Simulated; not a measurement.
# Hyperfine shifts in Na3Mn2SbO6 from spin-polarised DFT

How far does Mn shift the 23Na, 17O and 121Sb resonances of Na3Mn2SbO6 at 320 K?

Program: an electronic-structure code. Level of theory: DFT, PBEsol+U, plane-wave PAW, default files (PAW set soft_2), collinear spin, scalar-relativistic. Results are calculated unless marked as measured.

## 1. Set-up

The structure is monoclinic, space group C2/m (No. 12). The conventional cell has a = 5.490 Å, b = 9.484 Å, c = 5.711 Å, α = 90.00°, β = 108.99°, γ = 90.00°. Nearest to Sb lie 6 O at 2.02 to 2.03 Å. Nearest to Mn lie 6 O at 2.21 to 2.22 Å. Na has 6 O at 2.36 to 2.49 Å nearest. Nearest to Na lie 6 O at 2.35 to 2.54 Å. Nearest to O lie 1 Sb at 2.02 Å and 2 Mn at 2.21 Å and 3 Na at 2.38 to 2.54 Å. O has 1 Sb at 2.03 Å and 2 Mn at 2.21 to 2.22 Å and 3 Na at 2.35 to 2.49 Å nearest. Farther neighbours and most contacts between anions are not listed.

The cell is an entry of the Crystallography Open Database; it need not be the form that is stable at ambient conditions. The atoms were relaxed beforehand at this level of theory at fixed cell, with all moments parallel.

## 2. All moments parallel

The hyperfine field is read from the state with all Mn moments parallel, which stands for the saturated paramagnet. A Hubbard U holds the open shell closer to the ion than the plain functional does, which changes how much spin reaches the ligands.

input.yaml

```yaml
crystal:
  lattice:
    - [2.744935, -4.74205, 0.0]
    - [2.744935, 4.74205, 0.0]
    - [-1.857911156, 0.0, 5.400235638]
  atoms:
    - { symbol: Sb, position: [0.0, 0.0, 0.0] }
    - { symbol: Mn, position: [0.6665218396, 0.3334781604, 0.0], spin: 5.0 }
    - { symbol: Mn, position: [0.3334781604, 0.6665218396, 0.0], spin: 5.0 }
    - { symbol: Na, position: [0.8296004317, 0.1703995683, 0.5] }
    - { symbol: Na, position: [0.1703995683, 0.8296004317, 0.5] }
    - { symbol: Na, position: [0.5, 0.5, 0.5] }
    - { symbol: O, position: [0.2362214016, 0.2362214016, 0.7927110533] }
    - { symbol: O, position: [0.7637785984, 0.7637785984, 0.2072889467] }
    - { symbol: O, position: [0.6229888271, 0.9302085867, 0.7898534282] }
    - { symbol: O, position: [0.0697914133, 0.3770111729, 0.2101465718] }
    - { symbol: O, position: [0.3770111729, 0.0697914133, 0.2101465718] }
    - { symbol: O, position: [0.9302085867, 0.6229888271, 0.7898534282] }
magnetization:
  spin_polarized: true
kpoints:
  mp_grid: { grid: [5, 5, 5] }
scf:
  lower_state_search: "off"
  occupations: { method: fermi_dirac, width: 0.02 }
hamiltonian:
  xc: pbesol
  hubbard: [{ species: Mn, l: d, u_eff: 3.9 }]
output:
  efg:
    contact_densities: true
    quadrupole_moments_barn: { Sb: -0.543, Mn: 0.33, Na: 0.104, O: -0.02558 }
  forces: false
  write_density: true
  write_potential: true
  elf: true
  volumetric_format: npy
```

Launch:

```bash
$ dft run input.yaml --threads 4 --pin off --max-ram 8192MiB --backend cpu --events-out ev --progress --plain --runs-dir out
```

Numbers of over 12 decimals in the logs are rounded to 6 here.

Output:

```text
[a pick of lines, long numbers rounded; other set-up, energy and force rows are left out]
Functional definition: PBEsol
Crystal: 12 atoms, lattice volume = 140.586 Å³
Basis set: ecut = 420 eV, 2745 PW (Γ)
Symmetry: 4 space group operations
Magnetic group: BNS 12.58 (UNI 65), of the structure as read, at distance tolerance 5.2e-5 Å
k-points: 39 of 125
Functional: x = pbesol(κ = 0.804, μ = 0.123457), c = pbesol(β = 0.046)
SCF iter   1: F=—  HF=-21950.758792 eV  |F-HF|=—  |Δ(HF+E_count)|=         —  Δρ=8.45e-2 (↑7.78e-2 ↓8.45e-2)  dr2=3.88e1  dr2_m=3.24e-1  M=10.000 μB ∫|m|=10.000 μB  β_m=0.30  ethr=3.10e-3  ⟨swp⟩=6.0  Hψ=19064  notcnv=0  defer=12
preconditioner: auto → Resta (q_TF=auto, 2.611 Å⁻¹)  ε∞=3.4  [insulator: Δε(μ)=0.788 eV  Ē_g=18.605 eV  σ=0.020 eV  W_gap=1.00  n_scr=38 (ndim 8)  ℏωp=29.0 eV  f_vac=0.000  D(μ)=0.00/eV (n_scr^D=0)  ε∞_Penn≈3.4]
SCF iter   2: F=—  HF=-21942.777459 eV  |F-HF|=—  |Δ(HF+E_count)|=    7.98e0  Δρ=3.26e-2 (↑3.26e-2 ↓2.82e-2)  dr2=7.44e0  dr2_m=3.78e-2  M=10.000 μB ∫|m|=10.000 μB  β_m=0.30  ethr=3.10e-3  ⟨swp⟩=3.3  Hψ=12037  notcnv=0  defer=602
SCF iter   3: F=—  HF=-21940.799176 eV  |F-HF|=—  |Δ(HF+E_count)|=    1.98e0  Δρ=1.55e-2 (↑1.55e-2 ↓1.55e-2)  dr2=1.93e0  dr2_m=6.42e-3  M=10.000 μB ∫|m|=10.001 μB  β_m=0.30  ethr=3.10e-3  ⟨swp⟩=3.5  Hψ=9820  notcnv=0  defer=603
SCF iter   4: F=—  HF=-21940.472670 eV  |F-HF|=—  |Δ(HF+E_count)|=   3.27e-1  Δρ=1.15e-2 (↑1.12e-2 ↓1.15e-2)  dr2=9.53e-1  dr2_m=3.36e-3  M=10.000 μB ∫|m|=10.001 μB  β_m=0.65  ethr=1.78e-3  ⟨swp⟩=2.2  Hψ=7115  notcnv=0  defer=578
SCF iter   5: F=—  HF=-21940.218142 eV  |F-HF|=—  |Δ(HF+E_count)|=   2.55e-1  Δρ=2.02e-3 (↑2.02e-3 ↓2.00e-3)  dr2=2.16e-2  dr2_m=2.75e-4  M=10.000 μB ∫|m|=10.002 μB  β_m=0.79  ethr=8.82e-4  ⟨swp⟩=4.1  Hψ=8371  notcnv=0  defer=578
SCF iter   6: F=—  HF=-21940.222108 eV  |F-HF|=—  |Δ(HF+E_count)|=   3.97e-3  Δρ=1.16e-3 (↑1.16e-3 ↓1.08e-3)  dr2=5.24e-3  dr2_m=8.65e-6  M=10.000 μB ∫|m|=10.002 μB  β_m=0.74  ethr=2.00e-5  ⟨swp⟩=2.7  Hψ=9788  notcnv=0  defer=554
SCF iter   7: F=—  HF=-21940.221507 eV  |F-HF|=—  |Δ(HF+E_count)|=   6.00e-4  Δρ=4.03e-4 (↑3.54e-4 ↓4.03e-4)  dr2=6.57e-4  dr2_m=2.33e-6  M=10.000 μB ∫|m|=10.002 μB  β_m=0.69  ethr=4.85e-6  ⟨swp⟩=2.0  Hψ=7939  notcnv=0  defer=554
SCF iter   8: F=—  HF=-21940.221531 eV  |F-HF|=—  |Δ(HF+E_count)|=   2.39e-5  Δρ=1.48e-4 (↑1.48e-4 ↓1.08e-4)  dr2=7.36e-5  dr2_m=2.34e-6  M=10.000 μB ∫|m|=10.002 μB  β_m=0.85  ethr=6.09e-7  ⟨swp⟩=2.0  Hψ=7539  notcnv=0  defer=554
SCF iter   9: F=—  HF=-21940.221589 eV  |F-HF|=—  |Δ(HF+E_count)|=   5.80e-5  Δρ=1.13e-4 (↑1.13e-4 ↓8.72e-5)  dr2=3.99e-5  dr2_m=1.16e-6  M=10.000 μB ∫|m|=10.002 μB  β_m=0.68  ethr=6.81e-8  ⟨swp⟩=2.0  Hψ=9291  notcnv=0  defer=554
SCF iter  10: F=—  HF=-21940.221583 eV  |F-HF|=—  |Δ(HF+E_count)|=   6.64e-6  Δρ=2.72e-5 (↑2.72e-5 ↓1.77e-5)  dr2=2.21e-6  dr2_m=1.39e-7  M=10.000 μB ∫|m|=10.002 μB  β_m=0.72  ethr=3.70e-8  ⟨swp⟩=2.0  Hψ=7090  notcnv=0  defer=554
SCF iter  11: F=—  HF=-21940.221583 eV  |F-HF|=—  |Δ(HF+E_count)|=   6.01e-7  Δρ=9.86e-6 (↑9.86e-6 ↓9.51e-6)  dr2=5.86e-7  dr2_m=1.48e-9  M=10.000 μB ∫|m|=10.002 μB  β_m=0.70  ethr=2.05e-9  ⟨swp⟩=2.0  Hψ=8705  notcnv=0  defer=554
SCF iter  12: F=-21940.221583 eV  HF=-21940.221583 eV  |F-HF|=2.37e-8  |Δ(HF+E_count)|=   9.85e-8  Δρ=5.02e-6 (↑5.02e-6 ↓3.48e-6)  dr2=8.39e-8  dr2_m=3.00e-9  M=10.000 μB ∫|m|=10.002 μB  ethr=9.26e-11  ⟨swp⟩=9.9  Hψ=22088  notcnv=0
SCF 1 converged in 12 iterations: F = -21940.221583 eV  dr2 = 8.39e-8
SCF converged after 12 iterations
Magnetization: 10.0000 μB (59.0000 up, 49.0000 down)
Absolute magnetization: 10.0017 μB (∫|ρ↑−ρ↓|, with the PAW one-centre terms)
Per-site moments (μB) at R_I (Å): [(0.00866626, 0.833416), (4.235156, 0.910984), (4.235156, 0.910984), (0.00275734, 0.975329), (0.00275734, 0.975329), (0.00288938, 0.970283), (0.053166, 0.833416), (0.053166, 0.833416), (0.052994, 0.836185), (0.052994, 0.836185), (0.052994, 0.836185), (0.052994, 0.836185)]
Free energy (F): -21940.221583 eV
Fermi energy:    9.479771 eV
--- PAW observables at the nuclei: V_zz in 10²¹ V/m², potentials from the cell's mean, atoms counted from 1 ---
  atom   1  Sb V_zz =    +1.647738   η = 0.8062   by run symmetry: allowed   C_q = -21.6343 MHz
            electrostatic potential = -8406.667510 V   contact ρ = 1348027.574033 e/Å³   contact ρ_s (e/Å³): all electrons +3.734361, valence +3.655023
  atom   2  Mn V_zz =    +2.717311   η = 0.1262   by run symmetry: allowed   C_q = +21.6824 MHz
            electrostatic potential = -3029.140031 V   contact ρ = 87575.569975 e/Å³   contact ρ_s (e/Å³): all electrons -4.111218, valence +5.761946
  atom   3  Mn V_zz =    +2.717311   η = 0.1262   by run symmetry: allowed   C_q = +21.6824 MHz
            electrostatic potential = -3029.140031 V   contact ρ = 87575.569975 e/Å³   contact ρ_s (e/Å³): all electrons -4.111218, valence +5.761946
  atom   4  Na V_zz =    -0.972704   η = 0.0196   by run symmetry: allowed   C_q = -2.4461 MHz
            electrostatic potential = -981.667019 V   contact ρ = 5876.481048 e/Å³   contact ρ_s (e/Å³): all electrons +0.072034, valence +0.071769
  atom   5  Na V_zz =    -0.972704   η = 0.0196   by run symmetry: allowed   C_q = -2.4461 MHz
            electrostatic potential = -981.667019 V   contact ρ = 5876.481048 e/Å³   contact ρ_s (e/Å³): all electrons +0.072034, valence +0.071769
  atom   6  Na V_zz =    -1.363607   η = 0.7781   by run symmetry: allowed   C_q = -3.4291 MHz
            electrostatic potential = -981.681532 V   contact ρ = 5876.518069 e/Å³   contact ρ_s (e/Å³): all electrons +0.079764, valence +0.079406
  atom   7  O  V_zz =    +7.107217   η = 0.1416   by run symmetry: allowed   C_q = -4.3960 MHz
            electrostatic potential = -623.657014 V   contact ρ = 2144.155656 e/Å³   contact ρ_s (e/Å³): all electrons +0.782375, valence +0.858114
  atom   8  O  V_zz =    +7.107217   η = 0.1416   by run symmetry: allowed   C_q = -4.3960 MHz
            electrostatic potential = -623.657014 V   contact ρ = 2144.155656 e/Å³   contact ρ_s (e/Å³): all electrons +0.782375, valence +0.858114
  atom   9  O  V_zz =    +6.888996   η = 0.0968   by run symmetry: allowed   C_q = -4.2610 MHz
            electrostatic potential = -623.620752 V   contact ρ = 2144.087604 e/Å³   contact ρ_s (e/Å³): all electrons +0.785209, valence +0.860441
  atom  10  O  V_zz =    +6.888996   η = 0.0968   by run symmetry: allowed   C_q = -4.2610 MHz
            electrostatic potential = -623.620752 V   contact ρ = 2144.087604 e/Å³   contact ρ_s (e/Å³): all electrons +0.785209, valence +0.860441
  atom  11  O  V_zz =    +6.888996   η = 0.0968   by run symmetry: allowed   C_q = -4.2610 MHz
            electrostatic potential = -623.620752 V   contact ρ = 2144.087604 e/Å³   contact ρ_s (e/Å³): all electrons +0.785209, valence +0.860441
  atom  12  O  V_zz =    +6.888996   η = 0.0968   by run symmetry: allowed   C_q = -4.2610 MHz
            electrostatic potential = -623.620752 V   contact ρ = 2144.087604 e/Å³   contact ρ_s (e/Å³): all electrons +0.785209, valence +0.860441
--- Band table (eV; the first three rows and the last of 78) ---
  k-point 0 ↑: bands = ["-71.2031", "-71.2002", "-41.3257", "-41.3125", "-41.3082", "-40.1353", "-40.1307", "-40.0835", "-40.0802", "-40.0630", "-40.0589", "-20.4105", "-20.4084", "-20.2446", "-20.2376", "-20.2361", "-13.4957", "-13.4943", "-13.4833", "-13.4824", "-13.4823", "-13.4018", "-13.3957", "-13.3642", "-13.3617", "-10.3886", "-8.8544", "-8.8453", "-8.6534", "-8.1117", "-8.0883", "0.0126", "2.5748", "2.6608", [...]
  k-point 1 ↑: bands = ["-71.2031", "-71.2002", "-41.3256", "-41.3124", "-41.3082", "-40.1353", "-40.1307", "-40.0835", "-40.0802", "-40.0630", "-40.0589", "-20.4105", "-20.4084", "-20.2446", "-20.2376", "-20.2361", "-13.4968", "-13.4931", "-13.4926", "-13.4833", "-13.4810", "-13.4011", "-13.3965", "-13.3642", "-13.3615", "-10.3300", "-8.8538", "-8.8474", "-8.7191", "-8.1116", "-8.0873", "0.0635", "2.6018", "2.6331", [...]
  k-point 2 ↑: bands = ["-71.2031", "-71.2002", "-41.3256", "-41.3123", "-41.3083", "-40.1353", "-40.1307", "-40.0835", "-40.0802", "-40.0630", "-40.0589", "-20.4105", "-20.4085", "-20.2447", "-20.2376", "-20.2360", "-13.5066", "-13.4981", "-13.4917", "-13.4836", "-13.4809", "-13.4000", "-13.3977", "-13.3643", "-13.3613", "-10.2248", "-8.8586", "-8.8528", "-8.8278", "-8.1114", "-8.0857", "0.1457", "2.5881", "2.6475", [...]
  k-point 38 ↓: bands = ["-66.2431", "-66.2415", "-41.3183", "-41.3124", "-41.3082", "-35.2710", "-35.2681", "-35.2138", "-35.2029", "-35.1870", "-35.1833", "-20.4019", "-20.4001", "-20.2365", "-20.2302", "-20.2293", "-13.5441", "-13.4923", "-13.4571", "-13.4413", "-13.4252", "-13.4127", "-13.4011", "-13.3988", "-13.3762", "-9.8998", "-8.9056", "-8.7215", "-8.6189", "-7.9998", "-7.9686", "0.3816", "3.4018", "3.5205", [...]
Occupation matrices written to <dir>
```

Wall time 19 s (4 threads of Arm Neoverse V2, shared host); peak memory 1 GiB; 73 s of CPU time.

The cell holds 10.00 μB on 2 Mn, so S = 2.50. The contact field is B = (2μ₀/3) μB ρ_s, 7.769 T for 1 e/Å³, and A_iso = γB/(2πS) sums over all ions. The valence part leaves out the polarisation of the shells that the files keep in the core (H has none; for Li and Na most or all inner electrons count as valence):

```tsv
site	atom	atoms in cell	links to Mn	field (T)	valence part (T)	A_iso (MHz)
Na(1)	4	2	8 Mn through links of 87 to 90° (8) and 167° (4)	0.560	0.558	2.52
Na(2)	6	1	8 Mn through links of 86 to 91° (8) and 167° (4)	0.620	0.617	2.79
O(1)	7	2	bonded to 2 Mn at 2.21 Å	6.08	6.67	-14.0
O(2)	9	4	bonded to 2 Mn at 2.21 to 2.22 Å	6.10	6.69	-14.1
Sb	1	1	6 Mn through links of 96° (12)	29.0	28.4	119
```

Spin density in the bc plane of the conventional cell at fractional x = 0.000, with atoms of Sb and Mn and Na within 0.2 Å of it.

Ten even steps from '_' (0.0 e/Å³) to '@' (7.5 e/Å³), each cell a mean:
```
______________..++##::__________..++##::______________
________________....______________....________________
______________________________________________________
______________________________________________________
______________________________________________________
______________________________________________________
______________________________________________________
______________________________________________________
______________________________________________________
______________________________________________________
______________________________________________________
______________________________________________________
______________________________________________________
______________________________________________________
________________::--..____________::--..______________
______________..##@@--__________..##@@--______________
```
Columns run along b (9.5 Å), rows up along c (5.7 Å), edges of the conventional cell, whose origin can differ from the input's. Atoms in or near the plane, at fractional coordinates: Sb at (0.00, 0.00), Mn at (0.33, 0.00), Mn at (0.67, 0.00), Na at (0.17, 0.50), Na at (0.83, 0.50), Na at (0.50, 0.50).

## 3. Reversing single moments

Above the ordering point the moments are not free: their couplings set the Weiss constant, which scales every shift. Reversing one ion measures these couplings, and shows at once how much of each shift that ion sends.

input.yaml: that of step 2 with these lines changed.

```diff
@@ -7,4 +7,4 @@
     - { symbol: Sb, position: [0.0, 0.0, 0.0] }
-    - { symbol: Mn, position: [0.6665218396, 0.3334781604, 0.0], spin: 5.0 }
-    - { symbol: Mn, position: [0.3334781604, 0.6665218396, 0.0], spin: 5.0 }
+    - { symbol: Mn, position: [0.6665218396, 0.3334781604, 0.0], spin: -4.2 }
+    - { symbol: Mn, position: [0.3334781604, 0.6665218396, 0.0], spin: 4.2 }
     - { symbol: Na, position: [0.8296004317, 0.1703995683, 0.5] }
@@ -33,5 +33 @@
   forces: false
-  write_density: true
-  write_potential: true
-  elf: true
-  volumetric_format: npy
```

Output:

```text
[a pick of lines, long numbers rounded; other set-up, energy and force rows are left out]
[...]
atom   1  Sb V_zz =    +1.604736   η = 0.8311   by run symmetry: allowed   C_q = -21.0697 MHz
[...]
atom   2  Mn V_zz =    +2.681052   η = 0.1271   by run symmetry: allowed   C_q = +21.3931 MHz
[...]
atom   3  Mn V_zz =    +2.681052   η = 0.1271   by run symmetry: allowed   C_q = +21.3931 MHz
[...]
atom   4  Na V_zz =    -0.973851   η = 0.0213   by run symmetry: allowed   C_q = -2.4490 MHz
[...]
atom   5  Na V_zz =    -0.973851   η = 0.0213   by run symmetry: allowed   C_q = -2.4490 MHz
[...]
atom   6  Na V_zz =    -1.365204   η = 0.7719   by run symmetry: allowed   C_q = -3.4331 MHz
[...]
atom   7  O  V_zz =    +7.076656   η = 0.1547   by run symmetry: allowed   C_q = -4.3771 MHz
[...]
atom   8  O  V_zz =    +7.076656   η = 0.1547   by run symmetry: allowed   C_q = -4.3771 MHz
[...]
atom   9  O  V_zz =    +6.855411   η = 0.1104   by run symmetry: allowed   C_q = -4.2402 MHz
[...]
atom  10  O  V_zz =    +6.855411   η = 0.1104   by run symmetry: allowed   C_q = -4.2402 MHz
[...]
atom  11  O  V_zz =    +6.855411   η = 0.1104   by run symmetry: allowed   C_q = -4.2402 MHz
[...]
atom  12  O  V_zz =    +6.855411   η = 0.1104   by run symmetry: allowed   C_q = -4.2402 MHz
[...]
Occupation matrices written to <dir>
```

Wall time 26 s (4 threads); peak memory 1 GiB.

(Continued in part 2 of 2.)

[Logs are printed without paths, hosts, clocks, repeated set-up lines and the standing remarks that a program may print on its own settings, such as how far it seeks lower states.]

[Hosts, paths, dates, database ids (printed as entryN), source tags and the programs' standing remarks are cut or masked in the printed files.]
